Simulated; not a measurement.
# Stack of 1T-IrSe2 under 2H-NbSTe, shifted by a third of the diagonal in a perpendicular field, part 2 of 3

Wanted: the out-of-plane response of the stack of 1T-IrSe2 under 2H-NbSTe, shifted by a third of the diagonal. A positive field points along +c.

Plane-wave DFT, LDA, built-in PAW (the session's first sound run).

So far. Step 2 (Relaxing the slab): The lattice constant a goes from 3.590 to 3.559 Å.

## Step 3: Single point, field 0, start network

A sawtooth potential applies the field, turning back in the middle of the vacuum. With the dipole correction the typed value is the field outside the slab. The induced dipole is small, so the SCF threshold is tight.

The cell differs from the one that the last finished run ended in (c 49.836 → 26.608 Å).

input.yaml reads:

```yaml
crystal:
  lattice:
    - [3.5586288892, 0.0, 0.0]
    - [-1.7793144446, 3.0818630207, 0.0]
    - [0.0, 0.0, 26.6076021534]
  atoms:
    - { symbol: Se, position: [0.6666666667, 0.3333333333, 0.3382491947] }
    - { symbol: Ir, position: [0.0, 0.0, 0.3897739534] }
    - { symbol: Se, position: [0.3333333333, 0.6666666667, 0.4388593875] }
    - { symbol: Te, position: [0.6666666667, 0.3333333333, 0.5406707825] }
    - { symbol: Nb, position: [0.3333333333, 0.6666666667, 0.6120560468] }
    - { symbol: S, position: [0.6666666667, 0.3333333333, 0.6617508053] }
kpoints:
  mp_grid: { grid: [18, 18, 1] }
  band_path:
    path: [[0, 0, 0], [0.5, 0, 0], [0.33333333, 0.33333333, 0], [0, 0, 0]]
    npoints: 16
hamiltonian:
  xc: lda
scf:
  occupations: { method: fermi_dirac, width: 0.02585 }
  convergence: { dr2_threshold: 1.0e-10 }
efield:
  axis: 3
  dipole_correction: true
  ramp_position: 0.97
  ramp_width: 0.06
  amplitude: 0
output:
  dos: { projected: true, e_range: [-6, 5] }
  bader: true
  write_potential: true
  write_density: true
  volumetric_format: npy
  elf: true
```

Launch:

```bash
> dft run input.yaml --threads 4 --pin off --max-ram 12288MiB --backend cpu --events-out ev --progress --plain --runs-dir out
```

Numbers of over 12 decimals in the logs are rounded to 6 here.

Output:

```text
[...]
Crystal: 6 atoms, lattice volume = 291.811 Å³
Basis set: ecut = 420 eV, 5627 PW (Γ)
Bands: 51, of which v1, the nominal top of the filled ones, is band 42 counted from 1 (41 counted from 0)
Symmetry: 6 space group operations
[...]
k-points: 37 of 324 (time reversal used)
[...]
SCF iter   1: F=—  HF=-34572.075648 eV  |F-HF|=—  |Δ(HF+E_count)|=         —  Δρ=1.05e-2  dr2=7.78e0  ethr=1.77e-3  p=0.023 e·Å  D=1.44e-2 V/Å  ΔV_dip=-0.38 eV  dr2_dipole=3.13e0  V_vac-E_F(+/−)=5.23/5.61 eV  ⟨swp⟩=9.1  Hψ=8126  notcnv=0  defer=15
efield: sawtooth ramp at fractional position 0.9700 (set: `efield.ramp_position`, or a place that a band, a saddle search or an elastic batch's reference lends), width 0.0600; the density the first Hamiltonian is built on has a dipole p = 0.023 e·Å; the dipole correction subtracts the counter field D = 1.44e-2 V/Å, which shifts the + side's vacuum level by -0.38 eV against the − side's; the planar-averaged density in the ramp window peaks in size at 1.9e-5 e/Å³
[...]
SCF iter   2: F=—  HF=-34572.205261 eV  |F-HF|=—  |Δ(HF+E_count)|=   1.30e-1  Δρ=1.46e-2  dr2=1.60e1  ethr=1.77e-3  p=-0.025 e·Å  D=-1.55e-2 V/Å  ΔV_dip=0.41 eV  dr2_dipole=5.89e0  V_vac-E_F(+/−)=5.58/5.17 eV  ⟨swp⟩=2.6  Hψ=2439  notcnv=0  defer=80
[...]
SCF iter  15: F=-34571.929233 eV  HF=-34571.929233 eV  |F-HF|=3.64e-11  |Δ(HF+E_count)|=  2.18e-11  Δρ=6.47e-8  dr2=4.94e-11  ethr=1.00e-12  p=-0.010 e·Å  D=-6.16e-3 V/Å  ΔV_dip=0.16 eV  dr2_dipole=1.42e-13  V_vac-E_F(+/−)=5.71/5.54 eV  ⟨swp⟩=13.0  Hψ=5359  notcnv=0
SCF 1 converged in 15 iterations: F = -34571.929233 eV  dr2 = 4.94e-11
[...]
NSCF: frozen V_eff on 49 k-points
efield: sawtooth ramp at fractional position 0.9700 (kept from the solve that this one continues, or follows in the run), width 0.0600; the density the first Hamiltonian is built on has a dipole p = -0.010 e·Å; the dipole correction subtracts the counter field D = -6.16e-3 V/Å, which shifts the + side's vacuum level by +0.16 eV against the − side's; the planar-averaged density in the ramp window peaks in size at 1.2e-5 e/Å³
[...]
SCF converged after 15 iterations
Free energy (F): -34571.929233 eV
[...]
Internal energy: -34571.909365 eV  (E = F + TS)
E sigma→0 (E₀):  -34571.919299 eV
Entropy (-TS):   -0.019869 eV (-3.311 meV/atom)
Fermi energy:    1.895266 eV
Dipole field:    D = -0.006156 V/Å  (p = -0.009928 e·Å, saw-weighted, corrected)
Work function:   Φ+ = 5.7062 eV   Φ− = 5.5424 eV
Levels:          The Fermi level and band energies are counted from a zero that moves with the ramp; work functions are not
[...]
--- Band table (eV; the first three rows and the last of 37) ---
  k-point 0: bands = [... 38 lower, 1.1822, 1.6773, 1.6773, 2.0691, 3.1138, 4.6644, 4.6644, 5.0437, ... 5 higher]
  k-point 1: bands = [... 38 lower, 1.1414, 1.4878, 1.7267, 2.2969, 3.0506, 4.5477, 4.7067, 4.9313, ... 5 higher]
  k-point 2: bands = [... 38 lower, 1.0392, 1.4001, 1.8340, 2.4771, 2.8467, 4.3319, 4.5748, 4.6764, ... 5 higher]
  k-point 36: bands = [... 38 lower, 0.0638, 0.3045, 1.5907, 1.5911, 2.0150, 3.1962, 4.0431, 4.1685, ... 5 higher]
--- Bader charges: 6 sites ---
  site symbol  charge [e]  shift [e]
     0     Se     -0.0729     0.0025
     1     Ir      0.1188     0.0056
     2     Se     -0.0793     0.0031
     3     Te     -0.3962     0.0002
     4     Nb      1.2866     0.0012
     5      S     -0.8570     0.0010
  estimated error of the sums over rays = 5.1e-4 e
```

Wall time 27 s (4 threads of Intel Xeon 6975P-C (Granite Rapids), shared host); peak memory 1.1 GiB; 1.7 min of CPU time.

Numbers from this step:

| Property | Result |
| --- | --- |
| energy at zero smearing | -34571.9193 eV |
| work function, upper face | 5.706 eV |
| work function, lower face | 5.542 eV |
| dipole along the normal | -0.009928 e·Å |
| step between the vacuum levels | 0.1638 eV |

Running mean over a fixed 2.5 Å (it still follows the layers) of the planar mean; the ramp of the sawtooth is left out. The electron's electrostatic potential energy less the Fermi level by z:

z (Å), electron's electrostatic potential energy less the Fermi level (eV) and a bar from the least value:
```
      3.5       5.54 ##############################
      4.0       5.54 ##############################
      4.5       5.54 ##############################
      5.0       5.54 ##############################
      5.5       5.53 ##############################
      6.0       5.50 ##############################
      6.5       5.38 #############################
      7.0       4.80 ############################
      7.5       3.31 #########################
      8.0       1.44 #####################
      8.5      -0.92 #################
      9.0      -4.08 ##########
      9.5      -7.13 ####
     10.0      -8.59 #
     10.5      -8.80 #
     11.0      -8.14 ##
     11.5      -5.87 #######
     12.0      -2.80 #############
     12.5      -1.08 ################
     13.0      -0.45 ##################
     13.5       0.11 ###################
     14.0      -0.72 #################
     14.5      -2.31 ##############
     15.0      -4.70 #########
     15.5      -7.02 ####
     16.0      -8.70 #
     16.5      -9.26 
     17.0      -8.89 #
     17.5      -5.84 #######
     18.0      -2.10 ##############
     18.5       0.75 ####################
     19.0       3.20 #########################
     19.5       4.99 #############################
     20.0       5.56 ##############################
     20.5       5.68 ##############################
     21.0       5.70 ##############################
     21.5       5.71 ##############################
     22.0       5.71 ##############################
     22.5       5.71 ##############################
     23.0       5.71 ##############################
     23.5       5.71 ##############################
```

The density of states has structure finer than the step of the table below, so its rows give means over 0.25 eV, whole bins alone (the curve runs from -6 to 1.99 eV). Peaks (eV: height): -5.390: 15.9, -4.700: 11.4, -3.850: 13.9, -3.790: 12.4, -3.600: 12.5, -1.260: 16.2, -0.100: 11.4.

Table of density of states by energy, zero at the Fermi level; means over each step:

energy (eV), density of states (states/eV a cell) and a bar:
```
    -5.75        2.4 ########
    -5.50        5.2 ##################
    -5.25        3.7 #############
    -5.00        5.2 ##################
    -4.75        7.0 #########################
    -4.50        5.8 ####################
    -4.25        3.2 ###########
    -4.00        3.2 ###########
    -3.75        8.4 ##############################
    -3.50        5.6 ####################
    -3.25        3.8 #############
    -3.00        6.6 #######################
    -2.75        3.6 ############
    -2.50        2.9 ##########
    -2.25        3.9 ##############
    -2.00        2.6 #########
    -1.75        5.0 ##################
    -1.50        6.7 ########################
    -1.25        7.1 #########################
    -1.00        6.0 #####################
    -0.75        3.3 ###########
    -0.50        3.1 ###########
    -0.25        4.4 ###############
     0.00        7.6 ###########################
     0.25        2.0 #######
     0.50        1.6 #####
     0.75        0.5 #
     1.00        0.3 #
     1.25        0.2 
     1.50        0.6 ##
     1.75        3.4 ############
```

Projected DOS per atom over height of the atomic layer and energy from the Fermi level. Layers: Se Ir Se Te Nb S from below.

Ten even steps from '_' (0.00 states/eV) to '@' (2.69 states/eV), each cell a mean:
```
....__..++__
________..__
____________
____________
......__..__
--==--..@@::
::==::__..__
::==::....__
..**..**==..
::@@..**--::
..##..::..__
::::::::....
..--..::__..
::==..::--##
..::....--++
::==::--==##
::--::::::::
----::..::==
--**--::--++
::++--..____
==++++::____
..::--______
```
Columns: height of the atomic layer (Å) from 9 to 17.6 (not evenly spaced); rows upwards: energy from the Fermi level (eV) from -5.96 to 1.96.

Electronic bands along the path, in eV, zero at the Fermi level:

| point | band 39 | band 40 | band 41 | band 42 | band 43 | band 44 | band 45 | band 46 |
| --- | --- | --- | --- | --- | --- | --- | --- | --- |
| Γ | -0.71 | -0.22 | -0.22 | 0.17 | 1.22 | 2.77 | 2.77 | 3.15 |
| halfway | -1.06 | -0.87 | -0.08 | 0.07 | 0.29 | 1.83 | 2.32 | 2.60 |
| M | -1.36 | -1.20 | -1.07 | -0.84 | -0.16 | 2.12 | 2.25 | 3.11 |
| halfway | -1.67 | -1.35 | -0.84 | -0.42 | 0.03 | 1.73 | 2.22 | 2.62 |
| K | -1.83 | -1.59 | -0.30 | -0.30 | 0.12 | 1.30 | 2.15 | 2.27 |
| halfway | -1.34 | -1.00 | -0.19 | 0.02 | 0.30 | 1.74 | 2.04 | 2.38 |
| Γ | -0.71 | -0.22 | -0.22 | 0.17 | 1.22 | 2.77 | 2.77 | 3.15 |

ELF in the ca plane at fractional y = 0.333, with atoms of Se and Te and S within 0.2 Å of it. It is the smooth field of the valence electrons, not physical close to the nuclei.

Ten even steps from '0' (0.00) to '9' (0.92), each cell a mean:
```
77632233321266555652137898874200000000000000
67752111001575212553268768997410000000000000
14652000002763000342367206998520000000000000
35752000001664101443368437997520000000000000
77742122111466434552258889986310000000000000
66432345541146656642125787642100000000000000
33333357764112344311211232100000000000000000
22333367774101223211221111000000000000000000
54333356653124556521113455421000000000000000
```
Columns run along c (16.0 Å, from fractional 0.34 to 0.94 of the cell), rows up along a (3.6 Å). Atoms in or near the plane, at fractional coordinates: Se at (0.34, 0.67), Te at (0.54, 0.67), S at (0.66, 0.67).

Valence density in the ca plane at fractional y = 0.333, with atoms of Se and Te and S within 0.2 Å of it. It is the smooth field of the valence electrons, not physical close to the nuclei.

Ten steps, logarithmic in the rise over the least value, from '0' (0 e/Å³) to '9' (35 e/Å³), each cell a mean:
```
00000000012221111100000112221111112211000000
00000000125642100000000135652111123322000000
00000000148973100000001247873111122122100000
00000000137863100000000146763111122232100000
00000000123432110000000123432111122221000000
00000000001111111111000011111111111110000000
00000000000011222211100000000111110000000000
00000000000011222221100000000111110000000000
00000000000111111111100001111111111100000000
```
Columns run along c (16.0 Å, from fractional 0.19 to 0.79 of the cell), rows up along a (3.6 Å). Atoms in or near the plane, at fractional coordinates: Se at (0.34, 0.67), Te at (0.54, 0.67), S at (0.66, 0.67).

Electrostatic potential energy in the ca plane at fractional y = 0.333, with atoms of Se and Te and S within 0.2 Å of it. With pseudopotentials it is smooth inside the atoms' cores, unlike the true potential.

Ten even steps from '0' (-21 eV) to '9' (8 eV), each cell a mean:
```
99863246788888998731136777764478999999999999
99721213789999998438833788510017999999999999
99514631689999997279982688300005999999999999
99613522789999997259962688400006999999999999
99841115788889998514414787631148999999999999
99986667777778899864467766777789999999999999
99999887556667899988887654578999999999999999
99999987545656889998887644578999999999999999
99988877666777899887777765678899999999999999
```
Columns run along c (16.0 Å, from fractional 0.28 to 0.88 of the cell; values clipped at the 3rd and 97th percentile), rows up along a (3.6 Å). Atoms in or near the plane, at fractional coordinates: Se at (0.34, 0.67), Te at (0.54, 0.67), S at (0.66, 0.67).

The work function of the upper face is 5.71 eV.

## Step 4: Single point, field 0.1 V/Å

Changes to input.yaml since step 3:

```diff
@@ -25,8 +25,6 @@
   dipole_correction: true
-  ramp_position: 0.97
-  ramp_width: 0.06
-  amplitude: 0
+  ramp_position: 0.953
+  ramp_width: 0.0883
+  amplitude: 0.1
 output:
-  dos: { projected: true, e_range: [-6, 5] }
-  bader: true
   write_potential: true
@@ -34,2 +32 @@
   volumetric_format: npy
-  elf: true
```

Output:

```text
[...]
Crystal: 6 atoms, lattice volume = 291.811 Å³
Basis set: ecut = 420 eV, 5627 PW (Γ)
Bands: 51, of which v1, the nominal top of the filled ones, is band 42 counted from 1 (41 counted from 0)
Symmetry: 6 space group operations
[...]
k-points: 37 of 324 (time reversal used)
[...]
k-point 0: bands = [... 38 lower, 1.1796, 1.6750, 1.6750, 2.0688, 3.1215, 4.6630, 4.6630, 5.0429, ... 5 higher]
  k-point 1: bands = [... 38 lower, 1.1388, 1.4826, 1.7245, 2.2970, 3.0574, 4.5459, 4.7049, 4.9320, ... 5 higher]
  k-point 2: bands = [... 38 lower, 1.0364, 1.3914, 1.8320, 2.4765, 2.8517, 4.3294, 4.5722, 4.6739, ... 5 higher]
  k-point 36: bands = [... 38 lower, 0.0643, 0.3073, 1.5884, 1.5904, 2.0121, 3.1944, 4.0372, 4.1661, ... 5 higher]
[key lines of the parts left out:]
SCF converged after 17 iterations
Free energy (F): -34571.931508 eV
Fermi energy:    1.893567 eV
Dipole field:    D = 0.034378 V/Å  (p = 0.055440 e·Å, saw-weighted, corrected)
```

It took 19 s on 4 threads; peak memory 1 GiB; 71 s of CPU time.

The dipole is 0.0554 e·Å, 0.0654 e·Å from its value without field.

## Step 5: Atoms held, field -0.1 V/Å

Changes to input.yaml since step 4:

```diff
@@ -27,3 +27,3 @@
   ramp_width: 0.0883
-  amplitude: 0.1
+  amplitude: -0.1
 output:
```

Output:

```text
[...]
Crystal: 6 atoms, lattice volume = 291.811 Å³
Basis set: ecut = 420 eV, 5627 PW (Γ)
Bands: 51, of which v1, the nominal top of the filled ones, is band 42 counted from 1 (41 counted from 0)
Symmetry: 6 space group operations
[...]
k-points: 37 of 324 (time reversal used)
[...]
k-point 0: bands = [... 38 lower, 1.1850, 1.6798, 1.6798, 2.0694, 3.1060, 4.6659, 4.6659, 5.0447, ... 5 higher]
  k-point 1: bands = [... 38 lower, 1.1443, 1.4932, 1.7291, 2.2969, 3.0438, 4.5496, 4.7086, 4.9307, ... 5 higher]
  k-point 2: bands = [... 38 lower, 1.0422, 1.4089, 1.8361, 2.4778, 2.8417, 4.3345, 4.5776, 4.6791, ... 5 higher]
  k-point 36: bands = [... 38 lower, 0.0634, 0.3019, 1.5913, 1.5940, 2.0180, 3.1981, 4.0492, 4.1710, ... 5 higher]
[key lines of the parts left out:]
SCF converged after 17 iterations
Free energy (F): -34571.933492 eV
Fermi energy:    1.897177 eV
Dipole field:    D = -0.046658 V/Å  (p = -0.075243 e·Å, saw-weighted, corrected)
```

It took 18 s on 4 threads; peak memory 1.1 GiB; 67 s of CPU time.

The dipole is -0.0752 e·Å, -0.0653 e·Å from its value without field.

## Step 6: Single point, field 0.2 V/Å

Changes to input.yaml since step 5:

```diff
@@ -27,3 +27,3 @@
   ramp_width: 0.0883
-  amplitude: -0.1
+  amplitude: 0.2
 output:
```

Output:

```text
[...]
Crystal: 6 atoms, lattice volume = 291.811 Å³
Basis set: ecut = 420 eV, 5627 PW (Γ)
Bands: 51, of which v1, the nominal top of the filled ones, is band 42 counted from 1 (41 counted from 0)
Symmetry: 6 space group operations
[...]
k-points: 37 of 324 (time reversal used)
[...]
k-point 0: bands = [... 38 lower, 1.1757, 1.6715, 1.6715, 2.0672, 3.1279, 4.6605, 4.6605, 5.0409, ... 5 higher]
  k-point 1: bands = [... 38 lower, 1.1349, 1.4762, 1.7211, 2.2958, 3.0627, 4.5429, 4.7019, 4.9312, ... 5 higher]
  k-point 2: bands = [... 38 lower, 1.0324, 1.3815, 1.8289, 2.4747, 2.8554, 4.3255, 4.5682, 4.6702, ... 5 higher]
  k-point 36: bands = [... 38 lower, 0.0636, 0.3090, 1.5844, 1.5888, 2.0080, 3.1914, 4.0301, 4.1625, ... 5 higher]
[key lines of the parts left out:]
SCF converged after 18 iterations
Free energy (F): -34571.940323 eV
Fermi energy:    1.890665 eV
Dipole field:    D = 0.074946 V/Å  (p = 0.120862 e·Å, saw-weighted, corrected)
```

It took 18 s on 4 threads; peak memory 1 GiB; 70 s of CPU time.

The dipole is 0.121 e·Å, 0.131 e·Å from its value without field.

## Step 7: Atoms held, field -0.2 V/Å

Changes to input.yaml since step 6:

```diff
@@ -27,3 +27,3 @@
   ramp_width: 0.0883
-  amplitude: 0.2
+  amplitude: -0.2
 output:
```

Output:

```text
[...]
Crystal: 6 atoms, lattice volume = 291.811 Å³
Basis set: ecut = 420 eV, 5627 PW (Γ)
Bands: 51, of which v1, the nominal top of the filled ones, is band 42 counted from 1 (41 counted from 0)
Symmetry: 6 space group operations
[...]
k-points: 37 of 324 (time reversal used)
[...]
k-point 0: bands = [... 38 lower, 1.1866, 1.6811, 1.6811, 2.0685, 3.0967, 4.6662, 4.6662, 5.0445, ... 5 higher]
  k-point 1: bands = [... 38 lower, 1.1459, 1.4973, 1.7303, 2.2956, 3.0357, 4.5503, 4.7093, 4.9286, ... 5 higher]
  k-point 2: bands = [... 38 lower, 1.0439, 1.4165, 1.8371, 2.4772, 2.8355, 4.3359, 4.5790, 4.6806, ... 5 higher]
  k-point 36: bands = [... 38 lower, 0.0619, 0.2981, 1.5907, 1.5958, 2.0199, 3.1988, 4.0541, 4.1724, ... 5 higher]
[key lines of the parts left out:]
SCF converged after 17 iterations
Free energy (F): -34571.944281 eV
Fermi energy:    1.897922 eV
Dipole field:    D = -0.087136 V/Å  (p = -0.140519 e·Å, saw-weighted, corrected)
```

Wall time 17 s (4 threads); peak memory 1 GiB; 67 s of CPU time.

The dipole is -0.141 e·Å, -0.131 e·Å from its value without field.

## Step 8: Single point, field 0.35 V/Å

Changes to input.yaml since step 7:

```diff
@@ -25,6 +25,8 @@
   dipole_correction: true
-  ramp_position: 0.953
-  ramp_width: 0.0883
-  amplitude: -0.2
+  ramp_position: 0.931
+  ramp_width: 0.1323
+  amplitude: 0.35
 output:
+  dos: { projected: true, e_range: [-6, 5] }
+  bader: true
   write_potential: true
@@ -32 +34,2 @@
   volumetric_format: npy
+  elf: true
```

Output:

```text
[...]
Crystal: 6 atoms, lattice volume = 291.811 Å³
Basis set: ecut = 420 eV, 5627 PW (Γ)
Bands: 51, of which v1, the nominal top of the filled ones, is band 42 counted from 1 (41 counted from 0)
Symmetry: 6 space group operations
[...]
k-points: 37 of 324 (time reversal used)
[...]
k-point 36: bands = [... 38 lower, 0.0610, 0.3099, 1.5771, 1.5849, 2.0003, 3.1854, 4.0180, 4.1556, ... 5 higher]
--- Bader charges: 6 sites ---
  site symbol  charge [e]  shift [e]
     0     Se     -0.0952     0.0025
     1     Ir      0.1199     0.0057
     2     Se     -0.0797     0.0032
     3     Te     -0.3954     0.0002
     4     Nb      1.2889     0.0012
     5      S     -0.8385     0.0011
  estimated error of the sums over rays = 5.4e-4 e
[key lines of the parts left out:]
SCF converged after 18 iterations
Free energy (F): -34571.965820 eV
Fermi energy:    1.884854 eV
Dipole field:    D = 0.135885 V/Å  (p = 0.219136 e·Å, saw-weighted, corrected)
```

It took 27 s on 4 threads; peak memory 1.1 GiB; 1.8 min of CPU time.

The dipole is 0.219 e·Å, 0.229 e·Å from its value without field.

[end of part 2 of 3]

[Logs are printed without paths, hosts, clocks, repeated set-up lines and the standing remarks that a program may print on its own settings, such as how far it seeks lower states.]

[Hosts, paths, dates, database ids (printed as entryN), source tags and the programs' standing remarks are cut or masked in the printed files.]

[Maps of the electrostatic potential energy from the program leave out the sawtooth potential of an applied field or a dipole correction, so their vacuum need not be flat; planar profiles and work functions include it.]

[The density of states shown here was stored with 400 of the rows of the run's finer table, so its peaks can read low, often by over a quarter, or be missed, and its means over a window can be off by a tenth or more.]
